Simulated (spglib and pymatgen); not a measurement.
# Rb4Fe2S5 in P-1

```cif
data_Fe4Rb8S10
_chemical_formula_sum 'Rb8 Fe4 S10'
_space_group_name_H-M_alt 'P-1'
_space_group_IT_number 2
_space_group_name_Hall '-P 1'
_cell_length_a 7.50806
_cell_length_b 8.46269
_cell_length_c 10.37404
_cell_angle_alpha 77.805
_cell_angle_beta 84.289
_cell_angle_gamma 80.406
loop_
_atom_site_label
_atom_site_type_symbol
_atom_site_symmetry_multiplicity
_atom_site_Wyckoff_symbol
_atom_site_fract_x
_atom_site_fract_y
_atom_site_fract_z
_atom_site_occupancy
Rb1 Rb 2 i 0.05660 0.10910 0.75660 1
Rb2 Rb 2 i 0.42250 0.83040 0.08680 1
Rb3 Rb 2 i 0.59080 0.21270 0.51260 1
Rb4 Rb 2 i 0.79090 0.42330 0.13130 1
Fe1 Fe 2 i 0.26910 0.23460 0.22180 1
Fe2 Fe 2 i 0.08850 0.41420 0.40710 1
S1 S 2 i 0.15520 0.19450 0.04350 1
S2 S 2 i 0.54680 0.09660 0.24080 1
S3 S 2 i 0.08860 0.15440 0.40450 1
S4 S 2 i 0.25870 0.50320 0.22770 1
S5 S 2 i 0.19590 0.45480 0.58790 1
```

Decompose the zone-centre vibrations into irreducible representations and say which are IR or Raman active.

Point group -1, 22 atoms in the primitive cell, 66 modes. Γ = 33Ag + 33Au. Acoustic: 3Au. IR active: 30Au. Raman active: 33Ag. Silent: none. (Labels as in phonopy's character tables, standard setting.)

Structure: Materials Project mp-1191800, relaxed with DFT. By spglib and pymatgen, symprec 0.01 Å.
